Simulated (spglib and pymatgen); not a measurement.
```yaml
crystal:
  lattice:
    - [0.00000, 5.39920, 5.39920]
    - [5.39920, 0.00000, 5.39920]
    - [5.39920, 5.39920, 0.00000]
  atoms:
    - { symbol: Rb, position: [0.75000, 0.75000, 0.75000] }
    - { symbol: Rb, position: [0.25000, 0.25000, 0.25000] }
    - { symbol: Tb, position: [0.00000, 0.00000, 0.00000] }
    - { symbol: Ag, position: [0.50000, 0.50000, 0.50000] }
    - { symbol: Cl, position: [0.75483, 0.24517, 0.24517] }
    - { symbol: Cl, position: [0.24517, 0.75483, 0.75483] }
    - { symbol: Cl, position: [0.24517, 0.75483, 0.24517] }
    - { symbol: Cl, position: [0.75483, 0.24517, 0.75483] }
    - { symbol: Cl, position: [0.24517, 0.24517, 0.75483] }
    - { symbol: Cl, position: [0.75483, 0.75483, 0.24517] }
```

Question: Give it as an XYZ file.

Answer: 
```xyz
10
Lattice="0.0000 5.3992 5.3992 5.3992 0.0000 5.3992 5.3992 5.3992 0.0000" Properties=species:S:1:pos:R:3 pbc="T T T"
Rb     8.0988     8.0988     8.0988
Rb     2.6996     2.6996     2.6996
Tb     0.0000     0.0000     0.0000
Ag     5.3992     5.3992     5.3992
Cl     2.6474     5.3992     5.3992
Cl     8.1510     5.3992     5.3992
Cl     5.3992     2.6474     5.3992
Cl     5.3992     8.1510     5.3992
Cl     5.3992     5.3992     2.6474
Cl     5.3992     5.3992     8.1510
```

Coordinates from mp-1111724 of the Materials Project (computed, not measured). Analysis: spglib and pymatgen, 0.01 Å.
